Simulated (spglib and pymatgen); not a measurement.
# MgCd in Amm2

Space group Amm2 (No. 38); a = 4.923 Å, b = 3.243 Å, c = 15.821 Å, α = β = γ = 90.00°

```csv
atom,site,symmetry,x,y,z
Mg,2a,mm2,0.0000,0.0000,0.0057
Mg,2a,mm2,0.0000,0.0000,0.3345
Mg,2b,mm2,0.5000,0.5000,0.7175
Cd,2a,mm2,0.0000,0.0000,0.6691
Cd,2b,mm2,0.5000,0.5000,0.0533
Cd,2b,mm2,0.5000,0.5000,0.3865
```

### Question
What layers does a cut along (100) meet, and what is the surface unit cell?

### Answer
Surface mesh 3.243 Å × 8.075 Å, angle 101.6°, area 25.65 Å². The stacking repeats (up to a lateral shift) every 4.923 Å. Layers (atoms within 0.1 Å grouped), per mesh:

| layer | height (Å) | atoms | gap to next (Å) |
|---|---|---|---|
| 1 | 0.00 | Cd2 Mg | 2.46 |
| 2 | 2.46 | Cd Mg2 | 2.46 |

Coordinates from mp-978274 of the Materials Project (computed, not measured). Analysis: spglib and pymatgen, 0.01 Å.
